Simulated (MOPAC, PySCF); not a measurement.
[Mo(Cl)(CH3)5], neutral singlet in the gas phase. 

Cartesian coordinates (Å):
```xyz
22

Mo     0.1416    -0.0245     0.2284
Cl    -0.7965    -0.1776     2.3478
C      0.2092    -1.2093    -1.6049
H     -0.5303    -0.9729    -2.3892
H      0.1517    -2.2872    -1.3517
H      1.2284    -0.9956    -1.9989
C     -1.9578    -0.2405    -0.3137
H     -2.5189     0.5330     0.2488
H     -2.2179    -1.2421     0.0916
H     -2.2067    -0.1902    -1.3866
C     -0.1673     1.4015    -1.4097
H     -0.6847     2.2472    -0.9076
H     -0.7727     1.0622    -2.2676
H      0.8173     1.7583    -1.7764
C      1.5628    -1.5476     0.6334
H      1.0695    -2.5254     0.8010
H      1.9915    -1.1986     1.5994
H      2.3723    -1.6580    -0.1131
C      1.4061     1.6031     0.7013
H      2.2900     1.5310     0.0309
H      1.7225     1.3627     1.7400
H      0.9929     2.6274     0.6683
```
Charge 0, spin multiplicity 1.

All levels are single points at this geometry (PBE-D3(BJ)/def2-SVP); Pople sets use spherical d functions. Orbital energies aren't observables, and empty levels follow the basis.

B3LYP-D3(BJ)/def2-TZVP in PySCF gives dipole (D) = 1.82.

Question: Estimate the dipole (D) from each of these levels: TPSSh-D3(BJ)/def2-TZVP in PySCF; B3LYP/6-31G* (LANL2DZ on Mo) in PySCF; PBE/6-31G* (LANL2DZ on Mo) in PySCF; SVWN5/6-31G* (LANL2DZ on Mo) in PySCF; PM7 in MOPAC.

Answer: 
```json
[
 {"level": "TPSSh-D3(BJ)/def2-TZVP in PySCF", "dipole (D)": "1.78"},
 {"level": "B3LYP/6-31G* (LANL2DZ on Mo) in PySCF", "dipole (D)": "2.29"},
 {"level": "PBE/6-31G* (LANL2DZ on Mo) in PySCF", "dipole (D)": "2.09"},
 {"level": "SVWN5/6-31G* (LANL2DZ on Mo) in PySCF", "dipole (D)": "2.05"},
 {"level": "PM7 in MOPAC", "dipole (D)": "3.73"}
]
```
